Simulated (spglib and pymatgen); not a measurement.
## CaGa$_{3}$Co$_{2}$ in Cmcm

Space group Cmcm (No. 63); a = 9.8708 Å, b = 7.6549 Å, c = 5.2848 Å, α = β = γ = 90.00°

```json
[
 {"atom": "Ca", "site": "4c", "symmetry": "m2m", "x": "0.0000", "y": "0.3385", "z": "0.2500"},
 {"atom": "Ga", "site": "4c", "symmetry": "m2m", "x": "0.0000", "y": "0.0543", "z": "0.7500"},
 {"atom": "Ga", "site": "8g", "symmetry": "..m", "x": "0.3054", "y": "0.2196", "z": "0.2500"},
 {"atom": "Co", "site": "8e", "symmetry": "2..", "x": "0.2012", "y": "0.0000", "z": "0.0000"}
]
```

Problem. List all atoms of the conventional cell.

Solution. 24 atoms, in fractional coordinates:

```
atom       x       y       z
----  ------  ------  ------
Ca    0.0000  0.3385  0.2500
Ca    0.0000  0.6615  0.7500
Ca    0.5000  0.1615  0.7500
Ca    0.5000  0.8385  0.2500
Ga    0.0000  0.0543  0.7500
Ga    0.0000  0.9457  0.2500
Ga    0.5000  0.4457  0.2500
Ga    0.5000  0.5543  0.7500
Ga    0.1946  0.2804  0.7500
Ga    0.1946  0.7196  0.2500
Ga    0.3054  0.2196  0.2500
Ga    0.3054  0.7804  0.7500
Ga    0.6946  0.2196  0.2500
Ga    0.6946  0.7804  0.7500
Ga    0.8054  0.2804  0.7500
Ga    0.8054  0.7196  0.2500
Co    0.2012  0.0000  0.0000
Co    0.2012  0.0000  0.5000
Co    0.2988  0.5000  0.0000
Co    0.2988  0.5000  0.5000
Co    0.7012  0.5000  0.0000
Co    0.7012  0.5000  0.5000
Co    0.7988  0.0000  0.0000
Co    0.7988  0.0000  0.5000
```

The structure is the DFT-relaxed one (GGA, GGA+U or r2SCAN) of Materials Project entry mp-1101789. (spglib and pymatgen; tolerance 0.01 Å.)
